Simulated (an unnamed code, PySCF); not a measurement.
Process, species as SMILES: [CH-]=CCC#N → C/C=[C-]\C#N
Structures are relaxed separately at B3LYP-D3(BJ)/def2-TZVP in the unnamed code, one conformer each, not searched for the lowest. Frequencies are from the unnamed code or PySCF. Unstable Hartree-Fock reference: C/C=[C-]\C#N.

Property: isomerisation energy (enthalpy at 298 K, with B3LYP-D3(BJ) rigid-rotor harmonic-oscillator terms), in kJ/mol. Correlated levels leave the core frozen unless marked. Spin-orbit coupling is left out. No relativistic terms. Anions need diffuse functions: aug- sets have them; def2-D sets add few; the other sets have none. CBS marks a two-point X^-3 extrapolation of the correlation energy; Hartree-Fock from the larger set. [CCSD(T)-MP2]/basis is that difference in the basis named.

RI-MP2/CBS(aug-cc-pVTZ,aug-cc-pVQZ)+[CCSD(T)-MP2]/aug-cc-pVTZ (unnamed code) gives -87.9 kJ/mol.

**Question.** Another calculation gave -103.2 kJ/mol. Which level was it?
A) HF/def2-TZVPD (PySCF)
B) r2SCAN/def2-TZVPD (unnamed code)
C) LC-wPBE/def2-TZVPD (unnamed code)

**Answer.** B, r2SCAN/def2-TZVPD (unnamed code). The others give -79.7 (HF), -91.8 (LC-wPBE) kJ/mol.
